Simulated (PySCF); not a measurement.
Gas-phase reaction: 4 H3SiGeH3 + H2 → 4 GeH4 + 2 Si2H5

Computed with PySCF and rigid-rotor harmonic-oscillator thermochemistry at 1 bar. † marks an energy on the PBE0/def2-TZVP geometry and frequencies; other levels use their own. MP2 and CCSD(T) freeze the core. Open shells (unrestricted): Si2H5 (multiplicity 2); the rest are closed-shell singlets. B3LYP is the form with VWN-RPA correlation. Ge: all electrons, no relativistic terms. Si2H5: computed as isolated molecules; such fragments, hydroxides, amides, oligomers or adducts are transient or little studied in the gas. MP2 isn't extrapolated to the basis-set limit; its ΔH°(298 K) is 303.4 kJ in def2-SVP and 342.5 kJ in def2-TZVPP. CCSD(T) isn't extrapolated to the basis-set limit; its ΔH°(298 K) is 293.4 kJ in def2-SVP and 329.9 kJ in def2-TZVPP. The harmonic model lacks anharmonicity and excited electronic states, which grow with temperature; levels with a mode under 35 cm⁻¹ are left out. Internal rotation in H3SiGeH3, Si2H5 is treated as a harmonic vibration of one conformer, which makes the entropy rough.

```csv
level,"ΔE electronic, kJ","ΔH°(298 K), kJ","ΔS°(298 K), J/K","ΔG°(1800 K), kJ"
B3LYP/def2-TZVP†,317,310,152,84
CCSD(T)/def2-SVP†,300,293,152,67
M06-2X/def2-TZVP†,330,323,152,97
MP2/def2-SVP†,310,303,152,77
PBE0/def2-TZVP,326,319,152,93
```
ΔH° is lowest at CCSD(T)/def2-SVP† and highest at M06-2X/def2-TZVP†. No reference value is set beside these.
